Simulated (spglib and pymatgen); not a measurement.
Space group P4/mmm (No. 123); a = 2.7960 Å, b = 2.7960 Å, c = 3.9529 Å, α = 90.00°, β = 90.00°, γ = 90.00°

| atom | site | symmetry | x | y | z |
|---|---|---|---|---|---|
| Ti | 1d | 4/mmm | 0.5000 | 0.5000 | 0.5000 |
| Ga | 1a | 4/mmm | 0.0000 | 0.0000 | 0.0000 |

All Ga atoms are moved by 0.15 Å along [010], the rest is kept.

Task: Which space group has the crystal after this change?

Result: Orthorhombic, point group mm2 (order 4, from 16), Pearson symbol oP2. Geometry alone; nothing is said of energy. Sites in one of the equivalent settings:

Space group Pmm2 (No. 25); a = c = 2.7960 Å, b = 3.9529 Å, α = β = γ = 90.00°

```json
[
 {"atom": "Ti", "site": "1d", "symmetry": "mm2", "x": "0.5000", "y": "0.5000", "z": "0.5000"},
 {"atom": "Ga", "site": "1a", "symmetry": "mm2", "x": "0.0000", "y": "0.0000", "z": "0.9464"}
]
```

Structure: Materials Project mp-2767, relaxed with DFT. Worked out with spglib and pymatgen to 0.01 Å.
